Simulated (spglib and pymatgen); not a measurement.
Simulated powder pattern, Cu Kα, λ = 1.54184 Å (kinematic, ideal powder, no thermal factors, no anomalous dispersion; the 14 strongest lines at most, above 1 %, up to 2θ = 90°):

| 2θ (°) | I/Imax (%) |
|---|---|
| 8.81 | 28 |
| 17.67 | 15 |
| 27.52 | 27 |
| 30.76 | 100 |
| 34.12 | 25 |
| 35.78 | 16 |
| 40.44 | 24 |
| 42.82 | 12 |
| 47.44 | 44 |
| 47.88 | 12 |
| 57.61 | 17 |
| 59.11 | 11 |
| 60.82 | 20 |
| 77.76 | 14 |

### Question
To which candidate does the pattern belong?
A) Rb3YBr6, Fm-3m (No. 225), a = b = c = 12.1119 Å, α = β = γ = 90.00°
B) YBrO, R-3m, hexagonal axes (No. 166), a = b = 3.8327 Å, c = 30.1159 Å, α = β = 90.00°, γ = 120.00°
C) YNO4, Aem2 (No. 39), a = 10.0954 Å, b = 5.5114 Å, c = 5.6763 Å, α = β = γ = 90.00°
D) HoBrO, R-3m, hexagonal axes (No. 166), a = b = 3.8020 Å, c = 29.9758 Å, α = β = 90.00°, γ = 120.00°

### Answer
B, YBrO, R-3m, hexagonal axes (No. 166), a = b = 3.8327 Å, c = 30.1159 Å, α = β = 90.00°, γ = 120.00°

Other candidates: HoBrO, DFT-relaxed, Materials Project mp-755565; YNO4, DFT-relaxed, Materials Project mp-1216049; Rb3YBr6, DFT-relaxed, Materials Project mp-1114104.

Structure: Materials Project mp-754031, relaxed with DFT. Worked out with spglib and pymatgen to 0.01 Å.
